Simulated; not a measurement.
# Computing U for Eu in EuP2Pd2

Linear response gives U from how a shell's filling answers a small shift of its potential. The runs below do this for EuP2Pd2.

Main program and level: unnamed code; functionals named at each step; plane waves, collinear spin, no spin–orbit coupling.

### 1. Set-up

The structure is tetragonal, space group I4/mmm (No. 139). The conventional cell has a = 4.186 Å, b = 4.186 Å, c = 9.797 Å, α = 90.00°, β = 90.00°, γ = 90.00°. Eu has 10 P at 3.16 to 3.80 Å and 8 Pd at 3.22 Å nearest. Nearest to P lie 1 P at 2.20 Å and 4 Pd at 2.49 Å and 5 Eu at 3.16 to 3.80 Å. Nearest to Pd lie 4 P at 2.49 Å and 4 Pd at 2.96 Å and 4 Eu at 3.22 Å. Farther neighbours are not listed.

The cell comes from a database of computed structures, and need not be the one that the compound takes in experiment.

### 2. The magnetic state

The response depends on the magnetic state, so a state is chosen first, with a typed U.

One start converged, under PBE with U = 6.12 eV on Eu f.

Input file input.yaml:

```yaml
crystal:
  lattice:
    - [-2.09318484, 2.09318484, 4.898702292]
    - [2.09318484, -2.09318484, 4.898702292]
    - [2.09318484, 2.09318484, -4.898702292]
  atoms:
    - { symbol: Eu, position: [0.0, 0.0, 0.0], spin: 7.0 }
    - { symbol: P, position: [0.38753094, 0.38753094, 0.0] }
    - { symbol: P, position: [0.61246906, 0.61246906, 0.0] }
    - { symbol: Pd, position: [0.25, 0.75, 0.5] }
    - { symbol: Pd, position: [0.75, 0.25, 0.5] }
magnetization:
  spin_polarized: true
kpoints:
  mp_grid: { grid: [13, 13, 13] }
hamiltonian:
  xc: pbe
  hubbard: { sites: [{ species: Eu, l: f, u_eff: 6.12 }] }
scf:
  occupations: { method: fermi_dirac, width: 0.1 }
output:
  eigenvalues: true
```

Started as:

```
$ dft run input.yaml --threads 2 --pin off --max-ram 5120MiB --backend cpu --events-out ev --progress --plain --runs-dir out
```

Numbers of over 12 decimals in the logs are rounded to 6 here.

Log:

```text
Eu: projections on atomic orbitals take those of the free atom [Kr 4d10] 4f7 5s2 5p6 5d0 6s2, of charge +0.00 (hamiltonian.pseudopotentials.projection_atoms); the dataset's partial waves leave at most 1.0e-3 of an orbital's norm unspanned inside its sphere
P: projections on atomic orbitals take those of the free atom [Ne] 3s2 3p3, of charge +0.00 (hamiltonian.pseudopotentials.projection_atoms); the dataset's partial waves leave at most 1.0e-7 of an orbital's norm unspanned inside its sphere
Pd: projections on atomic orbitals take those of the free atom [Ar 3d10] 4s2 4p6 4d10, of charge +0.00 (hamiltonian.pseudopotentials.projection_atoms); the dataset's partial waves leave at most 1.0e-5 of an orbital's norm unspanned inside its sphere
Engine: dft, aarch64-unknown-linux-gnu
Pseudopotentials: kind: paw
Pseudopotential: Eu, paw, valence charge 17, recommended cutoff 420 eV (normal), Eu.paw
Pseudopotential: P, paw, valence charge 5, recommended cutoff 420 eV (normal), P.paw
Pseudopotential: Pd, paw, valence charge 18, recommended cutoff 420 eV (normal), Pd.paw
Functional definition: PBE
  parameter kappa = 0.804
  parameter beta = 0.066725
  exchange = pbe_x(kappa = kappa, mu = beta*pi^2/3)
  correlation = pbe_c(beta = beta)
Crystal: 5 atoms, lattice volume = 85.853 Å³
Basis set: ecut = 420 eV, 1661 PW (Γ)
Bands: 45, of which v1, the nominal top of the filled ones, is band 32 counted from 1 (31 counted from 0)
Symmetry: 16 space group operations
Space group: I4/mmm (ITA 139), of the structure as read, at distance tolerance 4.4e-5 Å
[...]
Magnetization: 6.9706 μB (34.9853 up, 28.0147 down)
Absolute magnetization: 7.1411 μB (∫|ρ↑−ρ↓|, with the PAW one-centre terms)
Spin contamination: 0.1154 ħ² per cell (⟨S²⟩ above its minimum at these occupations)
Per-site moments (μB) at R_I (Å): [(6.868354, 1.302941), (-0.019633, 0.909072), (-0.019633, 0.909072), (-0.014846, 1.026871), (-0.014846, 1.026871)]
Free energy (F): -24227.676861 eV
Harris-Foulkes:  -24227.676861 eV  (|F-HF|=1.54e-8)
Internal energy: -24227.614499 eV  (E = F + TS)
E sigma→0 (E₀):  -24227.645680 eV
Entropy (-TS):   -0.062362 eV (-12.472 meV/atom)
Fermi energy:    15.328271 eV
--- Per-component energies (eV) ---
  E_band       = -317.401784
  E_kinetic    = 1529.028395
  E_local      = -6696.410755  (includes V_loc(G=0)·N_el)
  E_nonlocal   = 976.195602
  E_hartree    = 2774.142012
  E_xc         = -642.340335
  E_vxc        = -754.282125  (∫ρ·V_xc dr)
  E_hubbard    = 0.228614  (on-site DFT+U / exact-exchange correction)
  E_vhub       = -20.838470  (the Hubbard potential's part of the band-sum identity)
  E_paw        = -15029.359635  (= ΣΔE_a)
  E_vpaw       = -899.383215  (= ΣTr[D̂ρ^β])
  E_aug_tail   = 0.000410  (compensation charges beyond the density's cutoff)
  E_ewald      = -7139.098809
  E_smearing   = -0.062362  (= −TS)
  E_closure    = -0.000000  (closes the sum)
  Σ components = -24227.676861   (vs F -24227.676861, Δ=0.00e0)
--- Band table (eV; the first three rows and the last of 392) ---
  k-point 0 ↑: bands = [... 28 lower, 13.6967, 13.6967, 13.7385, 13.7385, 13.8577, 14.1459, 15.2351, 15.6127, ... 9 higher]
  k-point 1 ↑: bands = [... 28 lower, 13.6661, 13.6903, 13.6945, 13.8194, 13.8425, 14.4127, 14.7908, 15.3116, ... 9 higher]
  k-point 2 ↑: bands = [... 28 lower, 13.6679, 13.6754, 13.6803, 13.8083, 13.9492, 14.3708, 14.6331, 14.8383, ... 9 higher]
  k-point 195 ↓: bands = [... 28 lower, 16.8917, 17.8066, 17.8143, 18.3128, 18.9565, 19.1541, 20.1763, 20.3530, ... 9 higher]
Occupation matrices written to <dir>
[key lines of the parts left out:]
SCF converged after 18 iterations (11 of them in the search for the orbital order of the open f shells)
```

The job ended after 3 min (2 threads of Arm Neoverse V1, shared host; peak memory 1.4 GiB; 5.8 min of CPU time).

Spin moment in the sphere by atom:

```
atom  spin moment in the sphere (μB)
 Eu1                            6.87
  P2                           -0.02
  P3                           -0.02
 Pd4                           -0.01
 Pd5                           -0.01
```

### 3. PBE

A run without U, to see what the plain functional makes of this start.

Edit input.yaml of step 2 so:

```diff
@@ -6,3 +6,3 @@
   atoms:
-    - { symbol: Eu, position: [0.0, 0.0, 0.0], spin: 7.0 }
+    - { symbol: Eu, position: [0.0, 0.0, 0.0], spin: 7.6 }
     - { symbol: P, position: [0.38753094, 0.38753094, 0.0] }
@@ -14,6 +14,5 @@
 kpoints:
-  mp_grid: { grid: [13, 13, 13] }
+  mp_grid: { grid: [14, 14, 14] }
 hamiltonian:
   xc: pbe
-  hubbard: { sites: [{ species: Eu, l: f, u_eff: 6.12 }] }
 scf:
```

Log:

```text
Warning: where an SCF of this run starts from atoms to list the orders of its open shells, Eu (site 0, from 0) starts with 6.32 μB on its 4f shell and 0.68 μB on its 5d shell, in the place of the 7.60 μB that the deck gives it: its open shells can hold no more by Hund's first rule. To start from spheres of the given moment, type scf.initial_density.shell_occupations: []
[...]
Crystal: 5 atoms, lattice volume = 85.853 Å³
Basis set: ecut = 420 eV, 1661 PW (Γ)
Bands: 43, of which v1, the nominal top of the filled ones, is band 32 counted from 1 (31 counted from 0)
Symmetry: 16 space group operations
[...]
k-points: 244 of 2744
[...]
Starting moments: Σ|m| = 7.6 μB on 1 of 5 sites
[...]
SCF iter   1: F=—  HF=-24234.397528 eV  |F-HF|=—  |Δ(HF+E_count)|=         —  Δρ=1.09e-1 (↑1.09e-1 ↓9.86e-2)  dr2=6.43e1  dr2_m=4.53e-1  M=6.969 μB ∫|m|=7.256 μB  β_m=0.30  ethr=3.10e-3  ⟨swp⟩=6.5  Hψ=84539  notcnv=0
[...]
SCF iter  13: F=-24228.218288 eV  HF=-24228.218289 eV  |F-HF|=6.75e-8  |Δ(HF+E_count)|=   2.46e-9  Δρ=8.05e-6 (↑8.05e-6 ↓1.06e-6)  dr2=6.76e-8  dr2_m=1.25e-8  M=6.681 μB ∫|m|=6.875 μB  ethr=1.94e-11  ⟨swp⟩=9.2  Hψ=92327  notcnv=0
SCF 1 converged in 13 iterations: F = -24228.218288 eV  dr2 = 6.76e-8
[...]
SCF converged after 13 iterations
Magnetization: 6.6806 μB (34.8403 up, 28.1597 down)
Absolute magnetization: 6.8755 μB (∫|ρ↑−ρ↓|, with the PAW one-centre terms)
[...]
Per-site moments (μB) at R_I (Å): [(6.623299, 1.302941), (-0.020767, 0.909072), (-0.020767, 0.909072), (-0.018622, 1.026871), (-0.018622, 1.026871)]
Free energy (F): -24228.218288 eV
[...]
Internal energy: -24228.090952 eV  (E = F + TS)
E sigma→0 (E₀):  -24228.154620 eV
Entropy (-TS):   -0.127336 eV (-25.467 meV/atom)
Fermi energy:    15.532029 eV
[...]
--- Band table (eV; the first three rows and the last of 488) ---
  k-point 0 ↑: bands = [... 28 lower, 14.5912, 15.0580, 15.0862, 15.1253, 15.1476, 15.1476, 15.1610, 15.9221, ... 7 higher]
  k-point 1 ↑: bands = [... 28 lower, 14.5719, 15.0444, 15.0679, 15.1305, 15.1432, 15.1616, 15.1775, 15.6944, ... 7 higher]
  k-point 2 ↑: bands = [... 28 lower, 14.7226, 15.0331, 15.0884, 15.1319, 15.1487, 15.1631, 15.1784, 15.3824, ... 7 higher]
  k-point 243 ↓: bands = [... 28 lower, 17.0521, 17.9412, 17.9412, 18.0768, 18.7787, 18.9726, 18.9726, 19.1434, ... 7 higher]
```

It took 1.7 min on 2 threads; peak memory 1.3 GiB; 3.3 min of CPU time.

This step gave:

* magnetization: 6.681 μB
* final state: ferromagnetic
* largest moment: 6.623 μB

### 4. PBE, one cell

The cheapest recipe shifts the site in the one cell.

Edit input.yaml of step 3 so:

```diff
@@ -14,5 +14,6 @@
 kpoints:
-  mp_grid: { grid: [14, 14, 14] }
+  mp_grid: { grid: [9, 9, 9] }
 hamiltonian:
   xc: pbe
+  hubbard: { sites: [{ species: Eu, l: f, u_eff: linear-response }] }
 scf:
```

Log:

```text
[...]
davidson cushion auto → off  (block headroom 7 ≥ Hubbard manifold empty extent 4; pin scf.eigensolver.cushion to override)
LR-U cycle 1: input U_eff = [0.000] eV
Crystal: 5 atoms, lattice volume = 85.853 Å³
Basis set: ecut = 420 eV, 1661 PW (Γ)
Bands: 43, of which v1, the nominal top of the filled ones, is band 32 counted from 1 (31 counted from 0)
Symmetry: 16 space group operations
[...]
k-points: 75 of 729
[...]
Starting moments: Σ|m| = 7.6 μB on 1 of 5 sites
[...]
SCF iter   1: F=—  HF=-24236.329104 eV  |F-HF|=—  |Δ(HF+E_count)|=         —  Δρ=2.50e-1 (↑2.50e-1 ↓1.98e-1)  dr2=2.36e2  dr2_m=4.88e0  M=4.789 μB ∫|m|=5.061 μB  β_m=0.30  ethr=1.00e-1  ⟨swp⟩=4.4  Hψ=17432  notcnv=0
[...]
SCF iter   5: F=—  HF=-24222.559308 eV  |F-HF|=—  |Δ(HF+E_count)|=    3.23e0  Δρ=6.33e-2 (↑6.33e-2 ↓8.89e-3)  dr2=3.78e0  dr2_m=8.16e-1  M=6.115 μB ∫|m|=6.385 μB  β_m=0.30  ethr=2.86e-3  ⟨swp⟩=4.4  Hψ=15968  notcnv=0  defer=3
[...]
spin-set hold released at iteration 5 (site moments contracting): the magnetisation degrees of freedom join the quasi-Newton model from the next iteration; the mixer history was flushed
SCF iter   6: F=—  HF=-24226.043574 eV  |F-HF|=—  |Δ(HF+E_count)|=    3.48e0  Δρ=5.46e-2 (↑5.46e-2 ↓9.23e-3)  dr2=3.17e0  dr2_m=4.80e-1  M=6.982 μB ∫|m|=7.182 μB  β_m=0.36  ethr=2.86e-3  ⟨swp⟩=4.4  Hψ=16445  notcnv=0  defer=2
[...]
SCF iter  22: F=-24228.217156 eV  HF=-24228.217156 eV  |F-HF|=0.00e0  |Δ(HF+E_count)|=  2.91e-11  Δρ=6.47e-8 (↑6.47e-8 ↓3.70e-8)  dr2=6.39e-12  dr2_m=1.18e-12  M=6.684 μB ∫|m|=6.874 μB  ethr=1.23e-12 (applied; sched 1.00e-12)  ⟨swp⟩=2.0  Hψ=11287  notcnv=0
SCF 1 converged in 22 iterations: F = -24228.217156 eV  dr2 = 6.39e-12
[...]
Starting moments: Σ|m| = 7.6 μB on 1 of 5 sites; this step starts from the density that it was given
[...]
SCF 2 converged in 10 iterations: F = -24228.133112 eV  dr2 = 5.35e-12
LR-U cycle 1: largest |computed − input| of the U and V asked for = 5.9955 eV
LR-U result after 1 cycle(s), on one cell, whose images are shifted too, at d_alpha = 0.0125 eV:
  orbit [0]: n₀ = 6.7244, χ₀ = -0.8310 eV⁻¹, χ = -0.1389 eV⁻¹, U = 5.996 eV (written back: yes)
Signs of the perturbation — each orbit's converged response is one sign's alone; on orbit [0], the minus sign is not solved: the plus sign's trace and free energy read its response alike
[...]
SCF 3 converged in 15 iterations: F = -24227.681117 eV  dr2 = 1.18e-8
[...]
SCF converged after 15 iterations
Magnetization: 6.9688 μB (34.9844 up, 28.0156 down)
Absolute magnetization: 7.1393 μB (∫|ρ↑−ρ↓|, with the PAW one-centre terms)
[...]
Per-site moments (μB) at R_I (Å): [(6.866445, 1.302941), (-0.019629, 0.909072), (-0.019629, 0.909072), (-0.014883, 1.026871), (-0.014883, 1.026871)]
Free energy (F): -24227.681117 eV
[...]
Internal energy: -24227.618907 eV  (E = F + TS)
E sigma→0 (E₀):  -24227.650012 eV
Entropy (-TS):   -0.062210 eV (-12.442 meV/atom)
Fermi energy:    15.330963 eV
[...]
--- Band table (eV; the first three rows and the last of 150) ---
  k-point 0 ↑: bands = [... 28 lower, 13.7388, 13.7388, 13.7446, 13.7446, 13.8971, 14.1472, 15.2335, 15.6192, ... 7 higher]
  k-point 1 ↑: bands = [... 28 lower, 13.7143, 13.7326, 13.7353, 13.8698, 13.9014, 14.5304, 14.5932, 15.0986, ... 7 higher]
  k-point 2 ↑: bands = [... 28 lower, 13.6793, 13.7203, 13.7711, 13.8251, 14.0232, 14.1028, 14.5689, 14.7228, ... 7 higher]
  k-point 74 ↓: bands = [... 28 lower, 16.9791, 17.7931, 17.7952, 18.4968, 18.8344, 18.9059, 20.0669, 20.4611, ... 7 higher]
Occupation matrices written to <dir>
```

Elapsed: 1.8 min, on 2 threads; peak memory 0.91 GiB.

Bare and screened response, and U:

```
site  electrons  χ₀ (1/eV)  χ (1/eV)  U (eV)
 Eu1      6.724    -0.8310   -0.1389    6.00
```

For Eu1 the on-site elements alone give 1/χ₀ − 1/χ = 6.00 eV, the inverses of the full matrices 6.00 eV, and the program reports 6.00 eV. The state, moments and gap printed next belong to the closing SCF at this U.

This step gave:

```yaml
magnetization: 6.969 μB
final_state: ferromagnetic
largest_moment: 6.866 μB
```

U on Eu is 6.00 eV. All images of the site are shifted together here, so the value is not converged.

### 5. PBE, q-mesh 2×2×2

A mesh of wavevectors stands for a supercell in which the shifted site is farther from its images.

Edit input.yaml of step 4 so:

```diff
@@ -14,6 +14,8 @@
 kpoints:
-  mp_grid: { grid: [9, 9, 9] }
+  mp_grid: { grid: [10, 10, 10] }
 hamiltonian:
   xc: pbe
-  hubbard: { sites: [{ species: Eu, l: f, u_eff: linear-response }] }
+  hubbard:
+    sites: [{ species: Eu, l: f, u_eff: linear-response }]
+    lr: { qmesh: [2, 2, 2] }
 scf:
```

Log:

```text
[...]
LR-U cycle 1: input U_eff = [0.000] eV
Crystal: 5 atoms, lattice volume = 85.853 Å³
Basis set: ecut = 420 eV, 1661 PW (Γ)
Bands: 43, of which v1, the nominal top of the filled ones, is band 32 counted from 1 (31 counted from 0)
Symmetry: 16 space group operations
[...]
k-points: 102 of 1000
[...]
Starting moments: Σ|m| = 7.6 μB on 1 of 5 sites
[...]
SCF iter   1: F=—  HF=-24236.328700 eV  |F-HF|=—  |Δ(HF+E_count)|=         —  Δρ=2.50e-1 (↑2.50e-1 ↓1.98e-1)  dr2=2.36e2  dr2_m=4.89e0  M=4.797 μB ∫|m|=5.063 μB  β_m=0.30  ethr=1.00e-1  ⟨swp⟩=4.4  Hψ=23702  notcnv=0
[...]
SCF iter  21: F=-24228.217376 eV  HF=-24228.217376 eV  |F-HF|=7.28e-12  |Δ(HF+E_count)|=  3.64e-12  Δρ=7.25e-8 (↑7.25e-8 ↓2.06e-8)  dr2=6.28e-12  dr2_m=7.70e-13  M=6.680 μB ∫|m|=6.875 μB  ethr=1.23e-12 (applied; sched 1.00e-12)  ⟨swp⟩=2.0  Hψ=15346  notcnv=0
SCF 1 converged in 21 iterations: F = -24228.217376 eV  dr2 = 6.28e-12
[...]
LR-U reference ψ shed before the perturbed-orbit SCFs — 0.22 GiB of wavefunction and exchange-operator storage released
NSCF: frozen V_eff on 102 k-points
[...]
DFPT response loops at q = (0, -0.5, 0) (fractional): preconditioner auto → Kerker (q_TF=auto, 2.591 Å⁻¹) (partly filled bands, converged f_vac=0.000); β = 1.00, the filter's whole step (`scf.mixing.beta` (0.30) is not read by the response loops under this deck's `scf.mixing.preconditioner`; to damp them name `kerker` or `kerker_dos`, under which they read `scf.mixing.beta`, and type it under 1.00, their step now; both keys bind the ground state too); Broyden in place of MSR1
[...]
LR-U cycle 1: largest |computed − input| of the U and V asked for = 6.3110 eV
LR-U result after 1 cycle(s), on the 2×2×2 q mesh at shift [0, 0, 0]:
[...]
q = [0.0000, 0.0000, 0.0000], weight 0.1250: sites [0] shifted on 102 pairs of k-points with 43 bands, 8 passes, the loops' stops and last bands leave some 5.0e-5 eV⁻¹ in χ
[...]
SCF 2 converged in 15 iterations: F = -24227.670355 eV  dr2 = 9.40e-9
[...]
SCF converged after 15 iterations
Magnetization: 6.9746 μB (34.9873 up, 28.0127 down)
Absolute magnetization: 7.1434 μB (∫|ρ↑−ρ↓|, with the PAW one-centre terms)
[...]
Per-site moments (μB) at R_I (Å): [(6.871392, 1.302941), (-0.019478, 0.909072), (-0.019478, 0.909072), (-0.014631, 1.026871), (-0.014631, 1.026871)]
Free energy (F): -24227.670355 eV
[...]
Internal energy: -24227.610105 eV  (E = F + TS)
E sigma→0 (E₀):  -24227.640230 eV
Entropy (-TS):   -0.060250 eV (-12.050 meV/atom)
Fermi energy:    15.332666 eV
[...]
--- Band table (eV; the first three rows and the last of 204) ---
  k-point 0 ↑: bands = [... 28 lower, 13.6235, 13.6235, 13.7381, 13.7381, 13.7972, 14.1445, 15.2369, 15.6034, ... 7 higher]
  k-point 1 ↑: bands = [... 28 lower, 13.5932, 13.6133, 13.6212, 13.7700, 13.8310, 14.4938, 14.6436, 15.1538, ... 7 higher]
  k-point 2 ↑: bands = [... 28 lower, 13.5836, 13.5963, 13.6377, 13.7192, 13.9588, 14.1592, 14.6261, 14.7001, ... 7 higher]
  k-point 101 ↓: bands = [... 28 lower, 17.0090, 17.8303, 17.8303, 18.1374, 19.0839, 19.8344, 19.8344, 20.0790, ... 7 higher]
Occupation matrices written to <dir>
```

It took 17 min on 2 threads; peak memory 3.3 GiB; 34 min of CPU time.

Bare and screened response, and U:

```
site  electrons  χ₀ (1/eV)  χ (1/eV)  U (eV)
 Eu1      6.725     -1.475   -0.1429    6.31
```

For Eu1 the on-site elements alone give 1/χ₀ − 1/χ = 6.32 eV, the inverses of the full matrices 6.29 eV, and the program reports 6.31 eV, after an interpolation towards a dense mesh that it makes on unshifted meshes and on single cells of several shells. The state, moments and gap printed next belong to the closing SCF at this U.

Read from the output:

* magnetization: 6.975 μB
* final state: ferromagnetic
* largest moment: 6.871 μB

U on Eu is 6.31 eV here against 6.00 eV (+5 %) in the run that differs in the way the response is sampled and in its k-mesh (PBE, one cell), at 10 times its CPU time. Only one of the two values carries the program's interpolation, which is part of the difference.

### 6. PBE, shifted q-mesh 2×2×2

A mesh of wavevectors stands for a supercell in which the shifted site is farther from its images; shifted off q = 0, it leaves out the wavevector at which all images move together.

Edit input.yaml of step 5 so:

```diff
@@ -14,3 +14,3 @@
 kpoints:
-  mp_grid: { grid: [10, 10, 10] }
+  mp_grid: { grid: [12, 12, 12] }
 hamiltonian:
@@ -19,3 +19,3 @@
     sites: [{ species: Eu, l: f, u_eff: linear-response }]
-    lr: { qmesh: [2, 2, 2] }
+    lr: { qmesh: [2, 2, 2], qmesh_shift: [0.5, 0.5, 0.5] }
 scf:
```

Log:

```text
Eu: projections on atomic orbitals take those of the free atom [Kr 4d10] 4f7 5s2 5p6 5d0 6s2, of charge +0.00 (hamiltonian.pseudopotentials.projection_atoms); the dataset's partial waves leave at most 1.0e-3 of an orbital's norm unspanned inside its sphere
P: projections on atomic orbitals take those of the free atom [Ne] 3s2 3p3, of charge +0.00 (hamiltonian.pseudopotentials.projection_atoms); the dataset's partial waves leave at most 1.0e-7 of an orbital's norm unspanned inside its sphere
[...]
LR-U reference ψ shed before the perturbed-orbit SCFs — 0.35 GiB of wavefunction and exchange-operator storage released
NSCF: frozen V_eff on 163 k-points
NSCF: frozen V_eff on 1020 k-points
DFPT response loops at q = (0.25, -0.25, 0.25) (fractional): preconditioner auto → Kerker (q_TF=auto, 2.591 Å⁻¹) (partly filled bands, converged f_vac=0.000); β = 1.00, the filter's whole step (`scf.mixing.beta` (0.30) is not read by the response loops under this deck's `scf.mixing.preconditioner`; to damp them name `kerker` or `kerker_dos`, under which they read `scf.mixing.beta`, and type it under 1.00, their step now; both keys bind the ground state too); Broyden in place of MSR1
```

The job ended after 18 min (2 threads; peak memory 4.5 GiB).

The run was stopped unfinished when the time set aside for it ran out, so what it printed is not taken as a result.

(Part 1 of 2 ends here.)

[Logs and program files are shortened in this print: banners, set-up blocks, solver, clock and traceback lines can be left out without a mark of their own.]

[Logs are printed without paths, hosts, clocks, repeated set-up lines and the standing remarks that a program may print on its own settings, such as how far it seeks lower states.]

[Hosts, paths, dates, database ids (printed as entryN), source tags and the programs' standing remarks are cut or masked in the printed files.]

[Where a cell is said to come from a database of computed structures, the database is the Materials Project.]
